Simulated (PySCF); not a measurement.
Gas-phase reaction: 2 Al(CH3)2NH2 + 4 C3H4 (allene) ⇌ 2 Al + 4 C4H8 (trans-2-butene) + N2

Energies from PySCF, thermal terms from the rigid-rotor harmonic-oscillator model, ideal gas at 1 bar. † marks an energy on the PBE0/def2-TZVP geometry and frequencies; other levels use their own. MP2 and CCSD(T) freeze the core. 6-31G* has spherical d functions here. Open shells (unrestricted): Al (multiplicity 2, electronic degeneracy 6); the rest are closed-shell singlets. Spin-orbit splitting is ignored; it lowers the true energy and changes the entropy of Al. B3LYP is the form with VWN-RPA correlation. Methyl groups turn as free rotors in Al(CH3)2NH2. Al(CH3)2NH2: computed as isolated molecules; such fragments, hydroxides, amides, oligomers or adducts are transient or little studied in the gas. MP2 isn't extrapolated to the basis-set limit; its ΔH°(298 K) is -19.6 kJ in def2-SVP and 110.0 kJ in def2-TZVPP. CCSD(T) isn't extrapolated to the basis-set limit. The harmonic model lacks anharmonicity and excited electronic states, which grow with temperature; levels with a mode under 35 cm⁻¹ are left out. Internal rotation in C4H8 (trans-2-butene) is treated as a harmonic vibration of one conformer, which makes the entropy rough.

```csv
level,"ΔE electronic, kJ","ΔH°(298 K), kJ","ΔS°(298 K), J/K","ΔG°(2500 K), kJ"
B3LYP/6-31G*,-26,32,32,3
BLYP/def2-TZVP†,140,198,30,178
CCSD(T)/def2-SVP†,-85,-27,30,-47
MP2/def2-TZVPP†,52,110,30,90
PBE0/def2-QZVP†,76,133,30,114
PBE0/def2-SVP†,2,60,30,40
r2SCAN/def2-TZVP†,138,196,30,176
```
ΔH° is lowest at CCSD(T)/def2-SVP† and highest at BLYP/def2-TZVP†. No reference value is set beside these.
